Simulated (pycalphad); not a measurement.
An equivalent pycalphad script:

```python
from pycalphad import Database, equilibrium, calculate, variables as v
import numpy as np
db = Database('COST507.tdb')
comps = ['AL', 'SN', 'ZN', 'VA']
phases = ['BCT_A5', 'FCC_A1', 'HCP_ZN', 'LIQUID']
eq = equilibrium(db, comps, phases, {v.X('SN'): 0.1109, v.X('ZN'): 0.0263, v.T: np.arange(1100, 349, -25), v.P: 101325, v.N: 1}, output=['HM', 'SM'])
```

Source of the numbers: pycalphad with the COST 507 light-alloy database (1999); pressure 1 atm. The data set is of 1999 and partly superseded. Amounts are mole fractions of atoms.

Results at three of the temperatures:

```
T = 1075.00 K, P = 101325 Pa, N = 1 mol of atoms
G = -54964 J/mol, H = 35017 J/mol, S = 83.70 J/(mol K)  (SER reference)
chemical potentials (J/mol): Al -49270, Sn -90117, Zn -93542
phase             fraction      x(Al)      x(Sn)      x(Zn)
LIQUID              1.0000     0.8628     0.1109     0.0263
```

```
T = 725.00 K, P = 101325 Pa, N = 1 mol of atoms
G = -29234 J/mol, H = 13448 J/mol, S = 58.87 J/(mol K)  (SER reference)
chemical potentials (J/mol): Al -26276, Sn -47741, Zn -48248
phase             fraction      x(Al)      x(Sn)      x(Zn)
FCC_A1              0.8525     0.9800    0.00079     0.0192
LIQUID              0.1475     0.1853     0.7473     0.0674
```

```
T = 675.00 K, P = 101325 Pa, N = 1 mol of atoms
G = -26352 J/mol, H = 11733 J/mol, S = 56.42 J/(mol K)  (SER reference)
chemical potentials (J/mol): Al -23721, Sn -42865, Zn -43049
phase             fraction      x(Al)      x(Sn)      x(Zn)
FCC_A1              0.8646     0.9796   0.000491     0.0200
LIQUID              0.1354     0.1175     0.8157     0.0668
```

Changes of the phase set, refined by bisection:

| T (K) | phases above | phases below |
|---|---|---|
| 877.5 | liquid | fcc + liquid |
| 487.6 | fcc + liquid | bct (Sn) + fcc + liquid |
| 483.6 | bct (Sn) + fcc + liquid | bct (Sn) + fcc |
| 410.1 | bct (Sn) + fcc | bct (Sn) + fcc + hcp (Zn) |

FCC_A1 is fcc.
